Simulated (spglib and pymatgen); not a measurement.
This cell was written in a non-standard basis with a shifted origin.

```
Dy2ZnS4
1.0
    0.00000     7.87213    -6.29953
   13.48453     0.00000    -6.29953
    0.00000     0.00000    -6.29953
Dy S Zn
8 16 4
Direct
  0.09181   0.39020   0.98827
  0.84181   0.65655   0.96608
  0.09181   0.89020   0.97659
  0.84181   0.15655   0.96608
  0.34181   0.65655   0.46608
  0.34181   0.15655   0.46608
  0.59181   0.42290   0.95557
  0.59181   0.92290   0.94389
  0.32670   0.48831   0.40447
  0.09181   0.06639   0.57938
  0.59181   0.24671   0.35278
  0.59181   0.08751   0.02702
  0.82670   0.32479   0.56799
  0.35692   0.82479   0.52769
  0.09181   0.22559   0.90514
  0.35692   0.32479   0.03777
  0.09181   0.72559   0.38894
  0.09181   0.56639   0.03310
  0.59181   0.74671   0.89906
  0.82670   0.82479   0.05791
  0.85692   0.98831   0.36417
  0.85692   0.48831   0.87425
  0.32670   0.98831   0.89439
  0.59181   0.58751   0.54322
  0.09181   0.06452   0.21870
  0.59181   0.74858   0.53464
  0.59181   0.24858   0.71346
  0.09181   0.56452   0.39752
```

**Question.** Reduce this cell to its standard setting and name the space group.

**Answer.** Orthorhombic, point group mmm, Pearson symbol oP28; the primitive cell holds 28 atoms. Sites, in one of the equivalent choices of origin:

Space group Pnma (No. 62); a = 13.4845 Å, b = 7.8721 Å, c = 6.2995 Å, α = β = γ = 90.00°

| atom | site | symmetry | x | y | z |
|---|---|---|---|---|---|
| Dy | 4a | -1 | 0.0000 | 0.0000 | 0.0000 |
| Dy | 4c | .m. | 0.2663 | 0.2500 | 0.0058 |
| Zn | 4c | .m. | 0.0920 | 0.2500 | 0.5894 |
| S | 4c | .m. | 0.0902 | 0.2500 | 0.2269 |
| S | 4c | .m. | 0.0690 | 0.7500 | 0.2581 |
| S | 8d | 1 | 0.1682 | 0.0151 | 0.7550 |

Coordinates from mp-1193407 of the Materials Project (computed, not measured). (spglib and pymatgen; tolerance 0.01 Å.)
